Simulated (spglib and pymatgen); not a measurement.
# Li2NiF4: a form to analyse

```
CELL_PARAMETERS angstrom
     -2.87691     2.94963     4.09976
      2.87691    -2.94963     4.09976
      2.87691     2.94963    -4.09976
ATOMIC_POSITIONS crystal
  Li 0.11460 0.36460 0.75000
  Li 0.88540 0.63540 0.25000
  Li 0.50000 0.50000 0.50000
  Li 0.50000 0.00000 0.00000
  Ni 0.00000 0.00000 0.00000
  Ni 0.50000 0.00000 0.50000
  F  0.25320 0.24082 0.48762
  F  0.74680 0.75918 0.51238
  F  0.25320 0.76558 0.01238
  F  0.74680 0.23442 0.98762
  F  0.72395 0.24006 0.48389
  F  0.27605 0.75994 0.51611
  F  0.25617 0.24006 0.01611
  F  0.74383 0.75994 0.98389
```

### Question
Compute the reciprocal basis b1, b2, b3 (a_i·b_j = 2π δ_ij).

### Answer
rows in 1/Å:
```
0.0000  1.0651  0.7663
1.0920  0.0000  0.7663
1.0920  1.0651  0.0000
```

Zone volume 1.782 Å⁻³.

### Question
How many irreducible k-points remain of a Γ-centred 6×6×6 mesh, with time reversal?

### Answer
46 of 216.

The structure is the DFT-relaxed one (GGA, GGA+U or r2SCAN) of Materials Project entry mp-35759. (spglib and pymatgen; tolerance 0.01 Å.)
